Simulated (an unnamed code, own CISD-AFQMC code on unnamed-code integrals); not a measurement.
CH4SSi, SMILES `[SiH3][C]S` (lower singlet; Si–C–S–H torsion 180°) (charge 0, multiplicity 1). This singlet lies 0.50 eV below the relaxed triplet at the level frozen-core CCSD(T)/cc-pVTZ // PBE0-D3(BJ)/def2-TZVP (unnamed code).

Cartesian coordinates (Å):
SMILES: [SiH3][C]S
```xyz
7

Si    -0.9863     0.3186    -0.4018
C      0.5084    -0.7874    -0.4347
S      1.9420    -0.0904    -0.1964
H     -1.8635    -0.2225     0.6686
H     -1.6451     0.1436    -1.7222
H     -0.7758     1.7784    -0.1588
H      2.8202    -1.1402    -0.2770
```
Charge 0, spin multiplicity 1.

Frozen-core correlation energies in cc-pVDZ at a geometry from PBE0-D3(BJ)/def2-TZVP, on an HF energy of -726.55435 Ha (<S^2> = 0.00, restricted and unstable towards unrestricted orbitals). Wave-function levels are from the unnamed code, the walk from an own CISD-AFQMC code on the unnamed code integrals (time step 0.005/Ha, trial state from CCSD amplitudes, largest double 0.07).

```json
[
 {"level": "MP2", "correlation energy (mHa)": "-352.8"},
 {"level": "CCSD", "correlation energy (mHa)": "-403.8"},
 {"level": "CCSD(T)", "correlation energy (mHa)": "-418.2"}
]
```

**Question.** What correlation energy does phaseless AFQMC give, and where does it lie among these levels?

**Answer.** -421.3 ± 0.3 mHa (one standard error). AFQMC minus each level: MP2 -68.4 mHa, CCSD -17.4 mHa, CCSD(T) -3.0 mHa.
